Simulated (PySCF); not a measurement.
Gas-phase reaction: 3 C₃H₄ (propyne) + 4 HF ⇌ 2 C₄H₈ (isobutene) + CF₄

Computed with PySCF and rigid-rotor harmonic-oscillator thermochemistry at 1 bar. Table values come from the NASA 1993 polynomials. † marks an energy on the PBE0/def2-TZVP geometry and frequencies; other levels use their own. MP2 freezes the core. All species are closed-shell singlets. MP2 isn't extrapolated to the basis-set limit; its ΔH°(298 K) is -535.8 kJ in def2-SVP and -418.8 kJ in def2-TZVPP. The harmonic model lacks anharmonicity and excited electronic states, which grow with temperature; levels with a mode under 35 cm⁻¹ are left out. Internal rotation in C₄H₈ (isobutene) is treated as a harmonic vibration of one conformer, which makes the entropy rough.

```csv
level,"ΔH°(298 K), kJ",minus table,"ΔG°(1800 K), kJ"
table,-430.6,-,662.6
BLYP/def2-TZVP†,-407.4,23.2,677.7
MP2/def2-SVP†,-535.8,-105.2,549.2
MP2/def2-TZVPP†,-418.8,11.8,666.3
PBE/def2-SVP,-686.5,-255.9,394.6
PBE0/def2-QZVP†,-513.0,-82.4,572.0
PBE0/def2-TZVP,-546.6,-116.0,538.4
r2SCAN/def2-TZVP†,-552.8,-122.2,532.2
LDA/def2-TZVP†,-681.0,-250.4,404.0
ωB97M-V/def2-TZVP†,-516.2,-85.6,568.8
ωB97X-V/def2-TZVP†,-556.9,-126.3,528.2
```
